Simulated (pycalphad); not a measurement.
Source of the numbers: pycalphad with the COST 507 light-alloy database (1999); pressure 1 atm. These are 1990s assessments: newer ones move some temperatures and phases. Diffusion is slow at the low end, where real alloys seldom reach equilibrium.

Molar enthalpy of Mg-0.29Al-6.71Li (at.%) in equilibrium (SER reference):

| T (°C) | H (kJ/mol) | phases |
|---|---|---|
| 777 | 29.62 | LIQUID |
| 737 | 28.26 | LIQUID |
| 697 | 26.90 | LIQUID |
| 657 | 25.55 | LIQUID |
| 637 | 24.87 | LIQUID |
| 617 | 16.27 | HCP_A3 |
| 597 | 15.64 | HCP_A3 |
| 577 | 15.02 | HCP_A3 |
| 537 | 13.79 | HCP_A3 |
| 497 | 12.58 | HCP_A3 |
| 457 | 11.38 | HCP_A3 |
| 417 | 10.21 | HCP_A3 |
| 377 | 9.05 | HCP_A3 |
| 337 | 7.91 | HCP_A3 |
| 297 | 6.78 | HCP_A3 |
| 257 | 5.67 | HCP_A3 |
| 217 | 4.57 | HCP_A3 |
| 177 | 3.43 | HCP_A3 + ALLI |
| 137 | 2.32 | HCP_A3 + ALLI |
| 97 | 1.26 | HCP_A3 + ALLI |

Cooling from 637 °C to 617 °C, across the freezing range, releases 8.6 kJ/mol, or 372 J/g. The slope is 34 J/(mol K) in the liquid and 31 J/(mol K) just below the solidus, where it includes any heat of precipitation. Liquidus 634 °C, solidus 625 °C. Changes were sought between steps of 20 K, so a narrower field can be missed.

Database names, with the compositions (at.%) that they take in these runs: ALLI: Li 50 Al 48 Mg 2. HCP_A3 is hcp.
